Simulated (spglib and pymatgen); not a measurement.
Simulated powder pattern, Cu Kα1, λ = 1.54056 Å (kinematic, ideal powder, no thermal factors, no anomalous dispersion; the 14 strongest lines at most, above 1 %, up to 2θ = 90°):

| 2θ (°) | I/Imax (%) |
|---|---|
| 34.26 | 15 |
| 38.66 | 40 |
| 41.11 | 100 |
| 44.95 | 33 |
| 47.84 | 8.1 |
| 53.26 | 5.2 |
| 57.71 | 5.8 |
| 62.54 | 6.0 |
| 67.16 | 8.6 |
| 69.97 | 36 |
| 71.64 | 8.7 |
| 84.50 | 17 |
| 87.12 | 5.5 |
| 88.69 | 6.1 |

### Question
Pick the candidate that matches the pattern.
A. Nb4NiSe8, P6₃/mmc (No. 194), a = b = 6.9865 Å, c = 12.6141 Å, α = β = 90.00°, γ = 120.00°
B. Nb3SiNi2, Fd-3m, origin choice 1 (No. 227), a = b = c = 11.2154 Å, α = β = γ = 90.00°
C. Nb3NiSe6, P6₃22 (No. 182), a = b = 6.0648 Å, c = 12.5940 Å, α = β = 90.00°, γ = 120.00°
D. Nb3Ni3C, Fd-3m, origin choice 1 (No. 227), a = b = c = 11.3991 Å, α = β = γ = 90.00°

### Answer
D, Nb3Ni3C, Fd-3m, origin choice 1 (No. 227), a = b = c = 11.3991 Å, α = β = γ = 90.00°

Other candidates: Nb3SiNi2, DFT-relaxed, Materials Project mp-540747; Nb3NiSe6, DFT-relaxed, Materials Project mp-1188620; Nb4NiSe8, DFT-relaxed, Materials Project mp-1193543.

Structure: Materials Project mp-1194349, relaxed with DFT. Worked out with spglib and pymatgen to 0.01 Å.
